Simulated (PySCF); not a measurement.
Gas-phase reaction: B2O + HF → BOF + BH

Method: PySCF energies plus ideal-gas RRHO corrections (1 bar). Table values come from the NASA 1993 polynomials. After a fit of one offset per element over all species, the range-separated, M06-2X, PBE0/def2-QZVP and CCSD(T)/def2-TZVPP enthalpies, where run, lie to one side of the table for B2O (+77 kJ/mol), BOF (+19 kJ/mol): a fault of the table's entry, another state or a shared error of the levels is possible; this was not checked at source. † marks an energy on the PBE0/def2-TZVP geometry and frequencies. All species are closed-shell singlets. For this reaction the table lies outside the span of B3LYP, CCSD(T), M06-2X, MP2, PBE0, r2SCAN, ωB97M-V, ωB97X-V in their largest bases here; which side is off was not settled. Strong static correlation: B2O. The table's entry may be an old estimate for B2O, BOF, BH (not checked at source).

PBE/def2-TZVP† gives ΔH°(298 K) = -63.3 kJ.

Question: What does ωB97X-V/def2-TZVP† give, and where does the table lie?

Answer: ωB97X-V/def2-TZVP†: -48.3 kJ. Table: 17.0 kJ.
